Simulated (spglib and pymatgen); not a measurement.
**Li$_{2}$Ti$_{2}$Sb$_{2}$O in I4/mmm**

Space group I4/mmm (No. 139); a = b = 4.0887 Å, c = 14.8586 Å, α = β = γ = 90.00°

```json
[
 {"atom": "Li", "site": "4e", "symmetry": "4mm", "x": "0.0000", "y": "0.0000", "z": "0.3291"},
 {"atom": "Ti", "site": "4c", "symmetry": "mmm.", "x": "0.0000", "y": "0.5000", "z": "0.0000"},
 {"atom": "Sb", "site": "4e", "symmetry": "4mm", "x": "0.0000", "y": "0.0000", "z": "0.1392"},
 {"atom": "O", "site": "2b", "symmetry": "4/mmm", "x": "0.0000", "y": "0.0000", "z": "0.5000"}
]
```

Expand the sites to the full conventional cell.

14 atoms, in fractional coordinates:

```
atom       x       y       z
----  ------  ------  ------
Li    0.0000  0.0000  0.3291
Li    0.0000  0.0000  0.6709
Li    0.5000  0.5000  0.1709
Li    0.5000  0.5000  0.8291
Ti    0.0000  0.5000  0.0000
Ti    0.0000  0.5000  0.5000
Ti    0.5000  0.0000  0.0000
Ti    0.5000  0.0000  0.5000
Sb    0.0000  0.0000  0.1392
Sb    0.0000  0.0000  0.8608
Sb    0.5000  0.5000  0.3608
Sb    0.5000  0.5000  0.6392
O     0.0000  0.0000  0.5000
O     0.5000  0.5000  0.0000
```

Coordinates from mp-1177857 of the Materials Project (computed, not measured). Analysis: spglib and pymatgen, 0.01 Å.
